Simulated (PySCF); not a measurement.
C4H6N2.

```xyz
12

N      2.5025     0.8308    -0.5681
C      1.7718     0.0403    -0.1310
C      0.8859    -0.9397     0.4202
C     -0.4522    -0.8864     0.2887
C     -1.2281     0.1683    -0.4409
N     -2.3567     0.6098     0.3705
H      1.3589    -1.7612     0.9660
H     -1.0573    -1.6691     0.7578
H     -0.5427     0.9710    -0.7795
H     -1.6344    -0.2980    -1.3580
H     -2.9807     1.2006    -0.1773
H     -2.0286     1.1778     1.1520
```

Coordinates come from a B3LYP-D3(BJ)/def2-SVP optimisation. The values are those of a single conformer.

Method: KT2/pcSseg-1 in PySCF. Non-relativistic, no solvent.

Computed absolute GIAO shielding of each atom: isotropic value and principal components (ppm):
```tsv
atom	σ(iso)	σ11	σ22	σ33	span
N1	-44.0	-191.4	-158.0	217.4	408.8
C2	72.4	-34.8	-32.1	284.1	318.9
C3	86.0	-1.6	108.7	150.8	152.4
C4	27.3	-90.3	28.9	143.4	233.7
C5	133.4	117.8	130.5	152.0	34.2
N6	226.2	191.1	237.8	249.7	58.5
H7	26.1	22.7	26.5	29.1	6.4
H8	24.7	21.8	25.1	27.1	5.3
H9	26.8	22.0	26.0	32.3	10.2
H10	27.7	23.7	27.3	32.3	8.6
H11	30.4	23.7	27.4	40.1	16.5
H12	30.9	24.7	28.9	39.2	14.5
```
